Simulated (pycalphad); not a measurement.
Computed with pycalphad from the COST 507 light-alloy database (1999), at 1 atm. These are 1990s assessments: newer ones move some temperatures and phases. Diffusion is slow at the low end, where real alloys seldom reach equilibrium.

Task: How does the equilibrium phase assembly of Al-1.27Mg-2.6Cu (at.%) change on cooling from 1100 K to 380 K?

Result: 
| T (K) | phases above | phases below |
|---|---|---|
| 912.2 | LIQUID | FCC_A1 + LIQUID |
| 802.0 | FCC_A1 + LIQUID | ALCU_THETA + FCC_A1 + LIQUID |
| 801.8 | ALCU_THETA + FCC_A1 + LIQUID | ALCU_THETA + FCC_A1 |
| 660.3 | ALCU_THETA + FCC_A1 | ALCU_THETA + FCC_A1 + SPHASE |
Changes were sought between steps of 40 K, so a narrower field can be missed.

Database names, with the compositions (at.%) that they take in these runs: ALCU_THETA: Al 67 Cu 32; SPHASE: Al 50 Mg 25 Cu 25. FCC_A1 is fcc.
